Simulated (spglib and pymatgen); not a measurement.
```
CELL_PARAMETERS angstrom
      0.00000     4.19405     4.19405
      4.19405     0.00000     4.19405
      4.19405     4.19405     0.00000
ATOMIC_POSITIONS crystal
  Rb 0.25000 0.25000 0.25000
  Rb 0.75000 0.75000 0.75000
  Cu 0.00000 0.00000 0.00000
  F  0.78206 0.21794 0.21794
  F  0.21794 0.78206 0.78206
  F  0.21794 0.78206 0.21794
  F  0.78206 0.21794 0.78206
  F  0.21794 0.21794 0.78206
  F  0.78206 0.78206 0.21794
```

Problem. Convert this structure to an XYZ file.

Solution. 
```xyz
9
Lattice="0.0000 4.1940 4.1940 4.1940 0.0000 4.1940 4.1940 4.1940 0.0000" Properties=species:S:1:pos:R:3 pbc="T T T"
Rb     2.0970     2.0970     2.0970
Rb     6.2911     6.2911     6.2911
Cu     0.0000     0.0000     0.0000
F      1.8281     4.1940     4.1940
F      6.5600     4.1940     4.1940
F      4.1940     1.8281     4.1940
F      4.1940     6.5600     4.1940
F      4.1940     4.1940     1.8281
F      4.1940     4.1940     6.5600
```

Coordinates from mp-1206438 of the Materials Project (computed, not measured). Worked out with spglib and pymatgen to 0.01 Å.
